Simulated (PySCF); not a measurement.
Gas-phase reaction: 2 HOCl = 2 Cl + H2O2

Computed with PySCF and rigid-rotor harmonic-oscillator thermochemistry at 1 bar. 'Table' is the NASA 1993 thermochemical table (part measured, part estimated). † marks an energy on the PBE0/def2-TZVP geometry and frequencies; other levels use their own. MP2 and CCSD(T) freeze the core. 6-31G* has spherical d functions here. Open shells (unrestricted): Cl (multiplicity 2); the rest are closed-shell singlets. Spin-orbit splitting is ignored; it lowers the true energy and changes the entropy of Cl. B3LYP is the form with VWN-RPA correlation. MP2 isn't extrapolated to the basis-set limit. CCSD(T) isn't extrapolated to the basis-set limit. The table's entry may be an old estimate for HOCl (not checked at source).

| level | ΔH°(298 K), kJ |
|---|---|
| table | 255.2 |
| B3LYP/6-31G* | 218.3 |
| CCSD(T)/def2-SVP† | (withheld) |
| CCSD(T)/def2-TZVPP† | 241.5 |
| HF/def2-TZVP† | 94.6 |
| M06-2X/def2-TZVP† | (withheld) |
| MP2/def2-SVP† | 193.7 |
| PBE/def2-SVP | (withheld) |
| PBE0/def2-SVP† | 225.0 |
| PBE0/def2-TZVP | 263.0 |
| LDA/def2-TZVP† | (withheld) |

Question: Fill in the missing entries.

Answer: 
- CCSD(T)/def2-SVP†, ΔH°(298 K), kJ: 179.6
- M06-2X/def2-TZVP†, ΔH°(298 K), kJ: 268.1
- PBE/def2-SVP, ΔH°(298 K), kJ: 258.8
- LDA/def2-TZVP†, ΔH°(298 K), kJ: 364.7
